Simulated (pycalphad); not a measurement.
Source of the numbers: pycalphad with the COST 507 light-alloy database (1999); pressure 1 atm. These are 1990s assessments: newer ones move some temperatures and phases.

## Zn-16.05Sn (at.%): equilibrium cooling sequence

| T (K) | phases above | phases below |
|---|---|---|
| 649.1 | liquid | hcp (Zn) + liquid |
| 471.7 | hcp (Zn) + liquid | bct (Sn) + hcp (Zn) |

Changes were sought between steps of 10 K, so a narrower field can be missed.
